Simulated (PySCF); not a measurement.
Gas-phase reaction: 3 SOF₂ + 6 F₂ = 3 SF₆ + O₃

Method: PySCF energies (xtb for GFN2) plus ideal-gas RRHO corrections (1 bar). 'Table' is the NASA 1993 thermochemical table (part measured, part estimated). After a fit of one offset per element over all species, the range-separated, M06-2X, PBE0/def2-QZVP and CCSD(T)/def2-TZVPP enthalpies, where run, lie to one side of the table for SOF₂ (-46 kJ/mol), O₃ (+19 kJ/mol): a fault of the table's entry, another state or a shared error of the levels is possible; this was not checked at source. † marks an energy on the PBE0/def2-TZVP geometry and frequencies; other levels use their own. CCSD(T) freezes the core. All species are closed-shell singlets. B3LYP is the form with VWN-RPA correlation. CCSD(T) isn't extrapolated to the basis-set limit. Strong static correlation: O₃. The table's entry may be an old estimate for SOF₂ (not checked at source). Warning, large T1 diagnostic: O₃ (CCSD(T)/def2-TZVPP†).

```
level                ΔH°(298 K), kJ
-------------------  --------------
table                       -1887.9
B3LYP/def2-TZVP†                  ?
CCSD(T)/def2-TZVPP†         -1723.5
GFN2-xTB                    -2086.8
HF/def2-TZVP†               -1725.5
M06-2X/def2-TZVP†           -1827.8
PBE0/def2-QZVP†                   ?
PBE0/def2-SVP†                    ?
PBE0/def2-TZVP                    ?
r2SCAN/def2-TZVP†           -1831.7
ωB97M-V/def2-TZVP†          -1756.4
ωB97X-V/def2-TZVP†          -1764.7
```

Task: What belongs in the gaps?

Result: 
- B3LYP/def2-TZVP†, ΔH°(298 K), kJ: -1586.5
- PBE0/def2-QZVP†, ΔH°(298 K), kJ: -1775.9
- PBE0/def2-SVP†, ΔH°(298 K), kJ: -1706.7
- PBE0/def2-TZVP, ΔH°(298 K), kJ: -1773.4
